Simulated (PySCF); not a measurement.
Gas-phase reaction: 3 GaH + NH₃ + 3 Cl₂ → GaH₃.NH₃ + 2 GaCl₃

Energies from PySCF (xtb for GFN2), thermal terms from the rigid-rotor harmonic-oscillator model, ideal gas at 1 bar. † marks an energy on the PBE0/def2-TZVP geometry and frequencies; other levels use their own. All species are closed-shell singlets. B3LYP is the form with VWN-RPA correlation. Ga: all electrons, no relativistic terms. Adducts (GaH₃.NH₃) have no counterpoise correction, and HF, PBE, BLYP, B3LYP and PBE0 lack dispersion. GaH, GaH₃.NH₃: computed as isolated molecules; such fragments, hydroxides, amides, oligomers or adducts are transient or little studied in the gas.

```
level               ΔH°(298 K), kJ
------------------  --------------
B3LYP/def2-TZVP†        (withheld)
GFN2-xTB                     -1341
PBE/def2-TZVP†          (withheld)
PBE0/def2-QZVP†              -1469
PBE0/def2-SVP†               -1590
PBE0/def2-TZVP          (withheld)
LDA/def2-TZVP†               -1546
ωB97M-V/def2-TZVP†      (withheld)
ωB97X-V/def2-TZVP†           -1526
```

### Question
Complete the blanks.

### Answer

- B3LYP/def2-TZVP†, ΔH°(298 K), kJ: -1376
- PBE/def2-TZVP†, ΔH°(298 K), kJ: -1398
- PBE0/def2-TZVP, ΔH°(298 K), kJ: -1482
- ωB97M-V/def2-TZVP†, ΔH°(298 K), kJ: -1472
